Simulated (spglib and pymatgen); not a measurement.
MgFe$_{2}$BO$_{5}$: one structure

Here is the system:

```
MgFe2BO5
1.0
    9.45552     0.00000     0.00000
    0.00000    12.47857     0.00000
    0.00000     0.00000     3.08411
Mg Fe B O
4 8 4 20
Direct
  0.49980   0.22260   0.00000
  0.50020   0.77740   0.00000
  0.99980   0.27740   0.00000
  0.00020   0.72260   0.00000
  0.75670   0.88690   0.50000
  0.24330   0.11310   0.50000
  0.25670   0.61310   0.50000
  0.74330   0.38690   0.50000
  0.00000   0.00000   0.00000
  0.50000   0.50000   0.00000
  0.50000   0.00000   0.50000
  0.00000   0.50000   0.50000
  0.76840   0.14120   0.50000
  0.23160   0.85880   0.50000
  0.26840   0.35880   0.50000
  0.73160   0.64120   0.50000
  0.83940   0.04340   0.50000
  0.16060   0.95660   0.50000
  0.33940   0.45660   0.50000
  0.66060   0.54340   0.50000
  0.38400   0.08240   0.00000
  0.61600   0.91760   0.00000
  0.88400   0.41760   0.00000
  0.11600   0.58240   0.00000
  0.62190   0.14630   0.50000
  0.37810   0.85370   0.50000
  0.12190   0.35370   0.50000
  0.87810   0.64630   0.50000
  0.88920   0.85790   0.00000
  0.11080   0.14210   0.00000
  0.38920   0.64210   0.00000
  0.61080   0.35790   0.00000
  0.34830   0.26450   0.50000
  0.65170   0.73550   0.50000
  0.84830   0.23550   0.50000
  0.15170   0.76450   0.50000
```

### Question
Determine the space group and list the independent atoms.

### Answer
Orthorhombic, point group mmm, Pearson symbol oP36; the primitive cell holds 36 atoms. Sites, in one of the equivalent choices of origin:

Space group Pbam (No. 55); a = 9.4555 Å, b = 12.4786 Å, c = 3.0841 Å, α = β = γ = 90.00°

```csv
atom,site,symmetry,x,y,z
Mg,4g,..m,0.4998,0.2226,0.0000
Fe,4h,..m,0.2433,0.1131,0.5000
Fe,2a,..2/m,0.0000,0.0000,0.0000
Fe,2d,..2/m,0.0000,0.5000,0.5000
B,4h,..m,0.2684,0.3588,0.5000
O,4h,..m,0.3394,0.4566,0.5000
O,4g,..m,0.3840,0.0824,0.0000
O,4h,..m,0.1219,0.3537,0.5000
O,4g,..m,0.1108,0.1421,0.0000
O,4h,..m,0.3483,0.2645,0.5000
```

Coordinates from mp-1196909 of the Materials Project (computed, not measured). Analysis: spglib and pymatgen, 0.01 Å.
